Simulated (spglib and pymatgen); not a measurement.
Space group Pnma (No. 62); a = 6.159 Å, b = 4.470 Å, c = 5.266 Å, α = 90.00°, β = 90.00°, γ = 90.00°

| atom | site | symmetry | x | y | z |
|---|---|---|---|---|---|
| Zr | 4c | .m. | 0.1769 | 0.2500 | 0.1415 |
| Rh | 4c | .m. | 0.0460 | 0.2500 | 0.6700 |

In the conventional cell, repeated periodically, the Rh atom at (0.0460, 0.2500, 0.6700) of the first cell is removed; no atom relaxes.

Question: Which space group has the crystal after this change?

Answer: Monoclinic, point group m (order 2, from 8), Pearson symbol mP7. (No energy is implied.) Sites in one of the equivalent settings:

Space group Pm (No. 6); a = 5.266 Å, b = 4.470 Å, c = 6.159 Å, α = 90.00°, β = 90.00°, γ = 90.00°

```tsv
atom	site	symmetry	x	y	z
Zr	1a	m	0.8585	0.0000	0.8231
Zr	1b	m	0.1415	0.5000	0.1769
Zr	1b	m	0.3585	0.5000	0.6769
Zr	1a	m	0.6415	0.0000	0.3231
Rh	1a	m	0.1700	0.0000	0.4540
Rh	1b	m	0.8300	0.5000	0.5460
Rh	1a	m	0.3300	0.0000	0.9540
```

Structure: Materials Project mp-669917, relaxed with DFT. Worked out with spglib and pymatgen to 0.01 Å.
